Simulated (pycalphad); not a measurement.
All values are pycalphad results on the COST 507 light-alloy database (1999) (1 atm), not direct measurements. These are 1990s assessments: newer ones move some temperatures and phases.

Problem. How does the equilibrium phase assembly of Al-0.62Ce (at.%) change on cooling from 1477 °C to 227 °C?

Solution. 
```tsv
T (°C)	phases above	phases below
655.4	LIQUID	FCC_A1 + LIQUID
623.9	FCC_A1 + LIQUID	AL11_CEND3L + FCC_A1
```
Changes were sought between steps of 50 K, so a narrower field can be missed.

Database names, with the compositions (at.%) that they take in these runs: AL11_CEND3L: Al 79 Ce 21. FCC_A1 is fcc.
